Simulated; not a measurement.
H3BN, SMILES `B[NH+]` (excited triplet) (charge 1, multiplicity 3). This triplet is an excited state, 1.31 eV above the relaxed singlet at the level composite: frozen-core CCSD(T) with HF/cc-pVQZ and the correlation energy extrapolated as X^-3 from cc-pVTZ and cc-pVQZ, plus CCSDT(Q) minus CCSD(T) in cc-pVDZ // PBE0-D3(BJ)/def2-TZVP.

Cartesian coordinates (Å):
SMILES: B[NH+]
```xyz
5

B     -0.5668    -0.0328    -0.0334
N      0.8846    -0.1369     0.0505
H     -0.9877     1.0932    -0.0490
H     -1.2099    -1.0356    -0.0790
H      1.8798     0.1120     0.1109
```
Charge +1, spin multiplicity 3.

Q: Give the natural occupations of the active orbitals, the CASSCF energy and the corrected energy for frozen-core fic-MRCISD+Q@CASSCF(10e,11o)/cc-pVTZ // PBE0-D3(BJ)/def2-TZVP run with an electronic-structure code.

A: 
| Quantity | Result |
|---|---|
| natural occupations | 1.99, 1.98, 1.98, 1.98, 1.00, 0.99, 0.03, 0.02, 0.02, 0.02, 0.01 |
| CASSCF energy | -80.6215 Ha |
| corrected energy | -80.7984 Ha |
| weight of the reference | 0.951 |
